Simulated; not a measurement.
# Scanning the volume in random rock-salt alloy of TiC and TiN

The script changes the volume step by step and solves each geometry.

Method: Kohn-Sham DFT, PBE, PAW set soft_1, plane waves.

### 1. Set-up

The cell holds 64 atoms: 32 Ti, 8 N and 24 C. Its edges and angles: a = 8.613 Å, b = 8.613 Å, c = 8.613 Å, α = 90.0°, β = 90.0°, γ = 90.0°. Rock-salt TiC, 2 x 2 x 2 conventional cells, 8 of 32 C sites given to N at random (x = 0.250), lattice by Vegard's rule (a = 4.306 A); displaced by a Gaussian of 0.02 A.

### 2. The script

The script builds the cell with ASE, from fixed seeds where it draws at random, so the run can be repeated from this text alone. The 2×2×2 mesh is chosen so that along the periodic directions points times cell width come to 17.2 Å or more. A smearing of 0.025 eV is typed, narrow for a metal. The PAW files are read from a folder beside the script (unnamed code's set soft_1), and the density starts from superposed atoms. The atoms are relaxed first, so that the scan starts at or near a minimum at this cell. No cutoff is typed, so the potentials' recommended one is used (420 eV). The cell is scaled with the atoms at fixed fractional positions, and a Birch–Murnaghan curve is fitted.

curve.py reads:

```python
import time
import warnings
import numpy as np
from ase.build import bulk
from ase.eos import EquationOfState
from ase.units import GPa
import dft as az

warnings.simplefilter("ignore", az.DeckWarning)
u = bulk('TiC', 'rocksalt', a=4.3065, cubic=True)
atoms = u.repeat([2, 2, 2])
rng = np.random.default_rng(134)
sites = rng.permutation([a.index for a in atoms if a.symbol == 'C'])
new = ['N'] * 8
for k, e in zip(sites, new): atoms[k].symbol = e
atoms.rattle(0.02, seed=134)
atoms.wrap()
print("formula", atoms.get_chemical_formula(mode="reduce") if len(atoms) < 20 else atoms.get_chemical_formula())
print("cell (A, deg)", np.round(atoms.cell.cellpar(), 3))

def setup(atoms):
    return (
        az.Crystal.from_ase(atoms)
        .calculation()
        .functional("pbe")
        .pseudopotentials("paw", paw={"folder": "./paw"}, xc_functional="pbe")
        .kpoints(2, 2, 2)
        .occupations("gaussian", width=0.025)
    )

def gap_of(report):
    e = np.concatenate(report["eigenvalues_ev"]); f = np.concatenate(report["occupations"])
    f = f / f.max()  # a half-filled level counts on both sides, so the gap is then zero
    return e[f > 0.3].max(), e[f < 0.7].min()

def relaxed(atoms):
    steps = []
    calc = setup(atoms).relax(force_tolerance=0.03, max_steps=70).forces()
    keep = lambda event: steps.append(event["data"]) if event["event"] == "relax_step" and event["data"].get("accepted", True) else None
    try:
        az.Session.from_yaml(calc.to_yaml()).plan(threads=4).execute(on_event=keep)
    except az.NonConvergedError as error:
        print("relaxation stopped at the step limit:", str(error).split(". ")[0])
    final = atoms.copy()
    final.set_cell(steps[-1].get("cell_ang", atoms.cell))
    final.positions = steps[-1]["positions_ang"]
    print(f"{len(steps)} steps, energy change {steps[-1]['lagrangian_ev'] - steps[0]['lagrangian_ev']:+.3f} eV, largest force component {steps[-1]['allowed_force_max_ev_ang']:.3f} eV/A", flush=True)
    return final

start = time.time()
start_cell = relaxed(atoms)
start_cell.set_constraint()
print(f"relaxed first, in {time.time() - start:.0f} s")

rows = []
for x in [0.96, 0.99, 1.02, 1.05, 1.08, 1.11, 1.14]:
    a = start_cell.copy()
    a.set_cell(a.cell[:] * x ** (1 / 3), scale_atoms=True)
    try:
        r = setup(a).forces().stress().band_table().run(threads=4).report
    except az.DftError as error:
        print(x, 'failed:', str(error)[:110])
        continue
    print(x, f"F = {r['free_energy_ev']:.4f} eV after {r['n_iterations']} iterations", flush=True)
    homo, lumo = gap_of(r)
    rows.append((x, r['free_energy_ev'], np.sqrt(np.mean(np.square(r['forces_ev_ang']))), max(lumo - homo, 0), np.trace(r['stress_gpa']) / 3))
low = min(e for _, e, *_ in rows)
print("      V/V0  E - Emin (meV/atom)  rms force (eV/A)  gap (eV)  P (GPa)")
for x, e, f, gap, p in rows:
    print(f"{x:10.3f} {1000 * (e - low) / len(atoms):20.2f} {f:17.3f} {gap:9.3f} {p:8.2f}")
eos = EquationOfState([x * atoms.get_volume() for x, *_ in rows], [e for _, e, *_ in rows], "birchmurnaghan")
v0, e0, b0 = eos.fit()
print(f"fit with the ions carried along unrelaxed: V0 = {v0 / len(atoms):.3f} A^3/atom ({v0 / atoms.get_volume():.3f} of the start), B0 = {b0 / GPa:.1f} GPa")
```

Run with:

```sh
python curve.py
```

What it wrote:

```text
formula C24N8Ti32
cell (A, deg) [ 8.613  8.613  8.613 90.    90.    90.   ]
5 steps, energy change -0.632 eV, largest force component 0.022 eV/A
relaxed first, in 175 s
0.96 F = -89152.2075 eV after 11 iterations
0.99 F = -89153.1146 eV after 12 iterations
1.02 F = -89153.0333 eV after 12 iterations
1.05 F = -89152.1089 eV after 12 iterations
1.08 F = -89150.4557 eV after 12 iterations
1.11 F = -89148.1792 eV after 12 iterations
1.14 F = -89145.3663 eV after 12 iterations
      V/V0  E - Emin (meV/atom)  rms force (eV/A)  gap (eV)  P (GPa)
     0.960                14.17             0.024     0.031    12.15
     0.990                 0.00             0.008     0.029     3.25
     1.020                 1.27             0.010     0.027    -4.38
     1.050                15.71             0.024     0.025   -10.94
     1.080                41.55             0.037     0.024   -16.56
     1.110                77.12             0.048     0.022   -21.38
     1.140               121.07             0.059     0.020   -25.52
fit with the ions carried along unrelaxed: V0 = 10.006 A^3/atom (1.002 of the start), B0 = 258.2 GPa
```

It took 8.9 min on 4 threads of Arm Neoverse V2, shared host; peak memory 5.3 GiB.

### 3. Results

| Quantity | Value |
| --- | --- |
| lowest point of the scan | 0.99 times the starting volume |
| energy range | 121 meV/atom |
| fitted volume | 10.006 Å³/atom |
| fitted bulk modulus, ions unrelaxed | 258.2 GPa |

What this shows: The lowest of the points computed is at 0.99 times the starting volume; the scan spans 121 meV/atom. With the ions carried along unrelaxed the modulus tends to lie above the relaxed one. Bands overlap or touch in every run, so the cell is a metal at this level and any non-zero gap printed is a spacing between sampled levels. A metal needs a dense mesh, and this one wasn't tested.

[Logs are printed without paths, hosts, clocks, repeated set-up lines and the standing remarks that a program may print on its own settings, such as how far it seeks lower states.]

[Hosts, paths, dates, database ids (printed as entryN), source tags and the programs' standing remarks are cut or masked in the printed files.]

[Scripts of this kind were picked in part by their result: those with far moves, changed bonds, near-zero gaps or large misses at database cells are mostly left out.]
